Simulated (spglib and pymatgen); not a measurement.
```cif
data_Bi8Se16
_chemical_formula_sum 'Bi8 Se16'
_space_group_name_H-M_alt 'C2/m'
_space_group_IT_number 12
_space_group_name_Hall '-C 2y'
_cell_length_a 16.79483
_cell_length_b 4.19249
_cell_length_c 12.38433
_cell_angle_alpha 90.000
_cell_angle_beta 127.033
_cell_angle_gamma 90.000
loop_
_atom_site_label
_atom_site_type_symbol
_atom_site_symmetry_multiplicity
_atom_site_Wyckoff_symbol
_atom_site_fract_x
_atom_site_fract_y
_atom_site_fract_z
_atom_site_occupancy
Bi1 Bi 4 i 0.19579 0.50000 0.08788 1
Bi2 Bi 4 i 0.38602 0.00000 0.59511 1
Se1 Se 4 i 0.03599 0.00000 0.94183 1
Se2 Se 4 i 0.08558 0.00000 0.54769 1
Se3 Se 4 i 0.34274 0.00000 0.15908 1
Se4 Se 4 i 0.20778 0.00000 0.34534 1
```

Question: List the strongest reflections for Cu Kα radiation (λ = 1.54184 Å).

Answer: Simulated powder pattern, Cu Kα, λ = 1.54184 Å (kinematic, ideal powder, no thermal factors, no anomalous dispersion; the 30 strongest lines at most, above 1 %, up to 2θ = 90°):

```csv
2θ (°),d (Å),I/Imax (%),hkl
13.21,6.704,16,(200)
17.94,4.943,31,(002)
19.98,4.443,22,(201)
21.26,4.180,9.8,(-4 0 2)
21.73,4.089,19,(-2 0 3)
27.25,3.273,100,(-3 1 2)
28.15,3.170,9.9,(202)
29.21,3.058,49,(310)
30.07,2.972,10,(-2 0 4)
30.61,2.920,24,(-3 1 3)
31.93,2.803,29,(-1 1 3)
32.98,2.716,17,(401)
34.08,2.631,23,(311)
34.27,2.617,15,(-5 1 2)
34.95,2.567,11,(-5 1 3)
35.45,2.532,12,(-6 0 1)
36.01,2.494,19,(-5 1 1)
36.27,2.477,20,(-4 0 5)
36.35,2.472,12,(004)
38.38,2.345,24,(113)
42.86,2.110,14,(-5 1 5)
43.16,2.096,33,(020)
44.26,2.047,15,(-7 1 4)
44.69,2.028,13,(-7 1 2)
45.18,2.007,11,(-8 0 5)
46.97,1.935,9.9,(-7 1 5)
47.49,1.915,17,(-1 1 5)
49.38,1.846,11,(-8 0 1)
50.99,1.791,11,(-3 1 6)
57.61,1.600,11,(-4 2 5)
```

Structure: Materials Project mp-1095302, relaxed with DFT. (spglib and pymatgen; tolerance 0.01 Å.)
